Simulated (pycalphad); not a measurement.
All values are pycalphad results on the COST 507 light-alloy database (1999) (1 atm), not direct measurements. The database dates from 1999; later assessments differ in places, in temperatures and in the compounds included. Kinetics are ignored, which matters at the lower temperatures.

Question: How does the equilibrium phase assembly of Y-0.4655Cu (wt.%) change on cooling from 1950 K to 510 K?

Answer: 
```json
[
 {"T (K)": "1784.1", "phases above": "liquid", "phases below": "bcc + liquid"},
 {"T (K)": "1752.0", "phases above": "bcc + liquid", "phases below": "hcp + liquid"},
 {"T (K)": "1070.0", "phases above": "hcp + liquid", "phases below": "CUY + hcp"}
]
```
Changes were sought between steps of 40 K, so a narrower field can be missed.

Database names, with the compositions (at.%) that they take in these runs: CUY: Y 50 Cu 50.
